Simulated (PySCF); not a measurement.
Gas-phase reaction: 4 HCN + 2 CH4 ⇌ 2 N2 + 3 C2H4

Computed with PySCF (xtb for GFN2) and rigid-rotor harmonic-oscillator thermochemistry at 1 bar. 'Table' is the NASA 1993 thermochemical table (part measured, part estimated). † marks an energy on the PBE0/def2-TZVP geometry and frequencies; other levels use their own. MP2 and CCSD(T) freeze the core. All species are closed-shell singlets. MP2 isn't extrapolated to the basis-set limit; its ΔH°(298 K) is -184.7 kJ in def2-SVP and -184.0 kJ in def2-TZVPP. CCSD(T) isn't extrapolated to the basis-set limit; its ΔH°(298 K) is -217.7 kJ in def2-SVP and -212.6 kJ in def2-TZVPP. The harmonic model lacks anharmonicity and excited electronic states, which grow with temperature; levels with a mode under 35 cm⁻¹ are left out.

| level | ΔH°(298 K), kJ | minus table | ΔG°(2500 K), kJ |
|---|---|---|---|
| table | -233.3 | - | 146.8 |
| CCSD(T)/def2-TZVPP† | -212.6 | 20.7 | 153.3 |
| GFN2-xTB | 74.2 | 307.5 | 425.1 |
| MP2/def2-SVP† | -184.7 | 48.6 | 181.2 |
| MP2/def2-TZVPP† | -184.0 | 49.3 | 181.9 |
| PBE/def2-SVP | -234.7 | -1.4 | 130.3 |
| PBE/def2-TZVP† | -221.4 | 11.9 | 144.5 |
| PBE0/def2-SVP† | -252.1 | -18.8 | 113.8 |
| r2SCAN/def2-TZVP† | -224.4 | 8.9 | 141.5 |
| LDA/def2-TZVP† | -254.6 | -21.3 | 111.4 |
